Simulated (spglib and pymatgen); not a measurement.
**AlBrO in Pca2₁**

Space group Pca2₁ (No. 29); a = 5.586 Å, b = 8.905 Å, c = 4.973 Å, α = 90.00°, β = 90.00°, γ = 90.00°

```
atom  site  symmetry       x       y       z
----  ----  --------  ------  ------  ------
Al      4a         1  0.4085  0.0879  0.4926
Br      4a         1  0.4958  0.6753  0.0884
O       4a         1  0.3712  0.0333  0.1479
```

The cell is strained by +3 % along [111]; perpendicular directions and fractional coordinates are kept.

Q: What space group results, and how do the sites split?

A: Triclinic, point group 1 (order 1, from 4), Pearson symbol aP12. (No energy is implied.) Sites in one of the equivalent settings:

Space group P1 (No. 1); a = 5.001 Å, b = 5.625 Å, c = 9.062 Å, α = 88.75°, β = 88.88°, γ = 89.29°

| atom | site | symmetry | x | y | z |
|---|---|---|---|---|---|
| Al | 1a | 1 | 0.9926 | 0.0915 | 0.0879 |
| Al | 1a | 1 | 0.4926 | 0.9085 | 0.9121 |
| Al | 1a | 1 | 0.4926 | 0.4085 | 0.0879 |
| Al | 1a | 1 | 0.9926 | 0.5915 | 0.9121 |
| Br | 1a | 1 | 0.0884 | 0.9958 | 0.3247 |
| Br | 1a | 1 | 0.5884 | 0.0042 | 0.6753 |
| Br | 1a | 1 | 0.5884 | 0.5042 | 0.3247 |
| Br | 1a | 1 | 0.0884 | 0.4958 | 0.6753 |
| O | 1a | 1 | 0.1480 | 0.3712 | 0.0333 |
| O | 1a | 1 | 0.6480 | 0.6288 | 0.9667 |
| O | 1a | 1 | 0.6480 | 0.1288 | 0.0333 |
| O | 1a | 1 | 0.1480 | 0.8712 | 0.9667 |

Coordinates from mp-1214833 of the Materials Project (computed, not measured). Analysis: spglib and pymatgen, 0.01 Å.
